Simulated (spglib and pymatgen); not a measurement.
Space group Cmcm (No. 63); a = 6.3842 Å, b = 10.3188 Å, c = 5.8510 Å, α = β = γ = 90.00°

| atom | site | symmetry | x | y | z |
|---|---|---|---|---|---|
| Ce | 4c | m2m | 0.0000 | 0.2315 | 0.2500 |
| Ga | 4c | m2m | 0.0000 | 0.6637 | 0.2500 |
| Ga | 8e | 2.. | 0.2857 | 0.0000 | 0.0000 |
| Pd | 4c | m2m | 0.0000 | 0.0953 | 0.7500 |

Question: List all atoms of the conventional cell.

Answer: 20 atoms, in fractional coordinates:

```csv
atom,x,y,z
Ce,0.0000,0.2315,0.2500
Ce,0.0000,0.7685,0.7500
Ce,0.5000,0.2685,0.7500
Ce,0.5000,0.7315,0.2500
Ga,0.0000,0.3363,0.7500
Ga,0.0000,0.6637,0.2500
Ga,0.5000,0.1637,0.2500
Ga,0.5000,0.8363,0.7500
Ga,0.2143,0.5000,0.0000
Ga,0.2143,0.5000,0.5000
Ga,0.2857,0.0000,0.0000
Ga,0.2857,0.0000,0.5000
Ga,0.7143,0.0000,0.0000
Ga,0.7143,0.0000,0.5000
Ga,0.7857,0.5000,0.0000
Ga,0.7857,0.5000,0.5000
Pd,0.0000,0.0953,0.7500
Pd,0.0000,0.9047,0.2500
Pd,0.5000,0.4047,0.2500
Pd,0.5000,0.5953,0.7500
```

Structure: Materials Project mp-1078348, relaxed with DFT. By spglib and pymatgen, symprec 0.01 Å.
